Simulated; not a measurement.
Z-matrix (Å, degrees):
```
As
Si 1 2.4658
Si 2 2.3422 1 107.57
Si 2 2.3424 3 111.33 1 -117.59
Si 2 2.3425 3 111.33 4 -124.85
Si 5 2.3594 2 109.77 3 -57.51
H 6 1.5124 5 108.64 2 178.53
Si 6 2.3531 7 109.78 5 119.68
H 8 1.5034 6 110.14 7 -58.68
H 8 1.5034 9 107.15 6 -119.58
H 10 2.0190 8 153.75 9 -179.97
Si 11 1.5030 10 116.41 8 -0.06
H 12 1.5114 11 107.20 10 -179.99
H 9 2.0198 8 152.53 10 -179.93
Si 14 1.5030 9 117.33 8 -0.08
H 15 1.5114 14 107.25 9 -179.97
Si 8 2.3531 9 110.14 14 60.45
H 17 1.5124 8 109.77 9 58.66
Si 5 2.3595 2 109.79 3 -177.61
H 19 1.5124 5 108.64 2 -178.54
Si 19 2.3530 20 109.77 5 -119.53
H 21 1.5034 19 110.06 20 58.94
H 21 1.5034 22 107.14 19 119.69
H 23 2.0196 21 153.10 22 179.97
Si 24 1.5030 23 116.91 21 0.03
H 25 1.5114 24 107.22 23 179.93
H 22 2.0202 21 153.18 23 -179.89
Si 27 1.5030 22 116.81 21 -0.09
H 28 1.5113 27 107.23 22 -179.96
Si 21 2.3532 22 110.06 27 -60.27
H 30 1.5124 21 109.78 22 -58.92
Si 19 2.3594 20 108.64 5 120.92
Si 32 2.3421 19 109.78 20 178.49
Si 33 2.3421 32 111.39 19 -57.48
Si 33 2.3422 32 111.35 19 177.52
Si 4 2.3595 2 109.77 3 57.53
H 36 1.5124 4 108.64 2 -178.55
Si 36 2.3530 37 109.77 4 -119.48
H 38 1.5034 36 110.11 37 -58.77
H 38 1.5035 39 107.15 36 -119.61
H 40 2.0196 38 153.55 39 -179.75
Si 41 1.5030 40 116.52 38 -0.31
H 42 1.5114 41 107.22 40 -179.89
H 39 2.0200 38 152.71 40 -179.97
Si 44 1.5031 39 117.20 38 -0.03
H 45 1.5114 44 107.25 39 179.97
Si 38 2.3532 39 110.11 44 60.39
H 47 1.5124 38 109.76 39 58.80
Si 36 2.3593 37 108.65 4 120.88
Si 49 2.3422 36 109.77 37 178.51
Si 50 2.3423 49 111.37 36 -57.53
Si 50 2.3424 49 111.30 36 177.56
Si 52 2.3595 50 109.78 49 -177.59
H 53 1.5124 52 108.64 50 -178.48
Si 53 2.3532 54 109.77 52 -119.48
H 55 1.5035 53 110.09 54 -58.81
H 55 1.5035 56 107.15 53 -119.62
H 56 2.0188 55 152.75 57 -179.92
Si 58 1.5030 56 117.21 55 -0.08
H 59 1.5113 58 107.23 56 -179.99
H 57 2.0208 55 153.51 56 179.90
Si 61 1.5030 57 116.54 55 0.12
H 62 1.5114 61 107.23 57 179.97
Si 55 2.3531 56 110.10 58 60.45
H 64 1.5124 55 109.77 56 58.79
Si 53 2.3595 54 108.65 52 120.86
Si 66 2.3423 53 109.76 54 178.49
Si 67 2.3422 66 111.38 53 -57.48
Si 67 2.3422 68 111.37 64 -177.57
Si 52 2.3595 50 109.82 49 -57.45
H 70 1.5124 52 108.63 50 178.50
Si 70 2.3531 71 109.77 52 119.68
H 72 1.5034 70 109.98 71 59.23
H 72 1.5034 73 107.14 70 119.72
H 74 2.0196 72 152.47 73 179.99
Si 75 1.5030 74 117.39 72 0.03
H 76 1.5114 75 107.25 74 179.96
H 73 2.0198 72 153.82 74 179.95
Si 78 1.5030 73 116.34 72 0.07
H 79 1.5114 78 107.22 73 179.97
Si 72 2.3531 73 109.98 78 -60.34
H 81 1.5124 72 109.77 73 -59.26
Si 35 2.3596 33 109.79 32 -57.46
H 83 1.5124 35 108.63 33 178.52
Si 83 2.3530 84 109.77 66 -119.46
H 85 1.5034 83 110.04 84 59.06
H 85 1.5035 86 107.15 83 119.69
H 86 2.0187 85 153.51 87 179.98
Si 88 1.5030 86 116.59 85 0.03
H 89 1.5113 88 107.22 86 180.00
H 87 2.0199 85 152.80 86 179.82
Si 91 1.5030 87 117.15 85 0.23
H 92 1.5114 91 107.24 87 179.90
Si 85 2.3531 86 110.01 88 -60.32
H 94 1.5124 85 109.79 86 -59.06
Si 32 2.3638 33 107.33 34 62.46
H 96 1.5133 32 109.54 33 -179.96
Si 49 2.3638 50 107.37 51 62.41
H 98 1.5133 49 109.52 50 -179.94
Si 52 2.3639 50 107.36 49 62.47
H 100 1.5132 52 109.50 50 180.00
Si 3 2.3639 2 107.39 4 62.44
H 102 1.5132 3 109.51 2 179.99
Si 34 2.3639 33 107.33 32 -62.52
H 104 1.5133 34 109.55 33 -179.98
Si 5 2.3640 2 107.37 3 62.43
H 106 1.5132 5 109.48 2 -179.99
Si 66 2.3640 67 107.34 68 62.46
H 108 1.5133 66 109.52 67 -179.96
Si 51 2.3640 50 107.35 49 -62.43
H 110 1.5133 51 109.51 50 179.99
Si 35 2.3640 33 107.33 32 62.50
H 112 1.5133 35 109.54 33 -179.98
Si 4 2.3640 2 107.37 3 -62.41
H 114 1.5132 4 109.50 2 179.98
Si 68 2.3641 67 107.34 69 62.46
H 116 1.5133 68 109.54 67 179.99
Si 69 2.3641 67 107.36 68 -62.45
H 118 1.5133 69 109.51 67 179.96
```
Charge 0, spin multiplicity 2.

Problem. Predict the highest occupied spin orbital, dipole moment and total energy from the program with PBE-D3(BJ)/def2-SVP.

Solution. 
```yaml
highest_occupied_spin_orbital: -3.38 eV
dipole_moment: 0.02 D
total_energy: -19049.4656 Ha
```
